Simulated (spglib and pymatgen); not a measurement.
The cell below is in an arbitrary setting: basis, origin, orientation and order of atoms are not standard.

```
CELL_PARAMETERS angstrom
     -7.08288     4.08930     7.81197
      4.72192     0.00000     0.00000
      2.36096     4.08930     0.00000
ATOMIC_POSITIONS crystal
  Fe 0.69348 0.15583 0.47917
  Fe 0.19696 0.84403 0.63507
  Fe 0.94522 0.99993 0.05712
  Fe 0.44522 0.99993 0.55712
  Fe 0.69348 0.66676 0.96824
  Fe 0.19696 0.33310 0.14600
  Fe 0.19696 0.33310 0.63507
  Fe 0.69348 0.66676 0.47917
  Ta 0.01547 0.47376 0.32021
  Ta 0.87497 0.52609 0.79404
  Ti 0.50752 0.79119 0.16149
  Ti 0.38292 0.20866 0.95276
```

Problem. Reduce this cell to its standard setting and name the space group.

Solution. Trigonal, point group -3m, Pearson symbol hP12; the primitive cell holds 12 atoms. Sites, in one of the equivalent choices of origin:

Space group P-3m1 (No. 164); a = 4.722 Å, b = 4.722 Å, c = 7.812 Å, α = 90.00°, β = 90.00°, γ = 120.00°

```tsv
atom	site	symmetry	x	y	z
Ti	2d	3m.	0.3333	0.6667	0.0623
Ta	2d	3m.	0.3333	0.6667	0.4298
Fe	1b	-3m.	0.0000	0.0000	0.5000
Fe	1a	-3m.	0.0000	0.0000	0.0000
Fe	6i	.m.	0.3406	0.1703	0.2483
```

Structure: Materials Project mp-1217934, relaxed with DFT. Worked out with spglib and pymatgen to 0.01 Å.
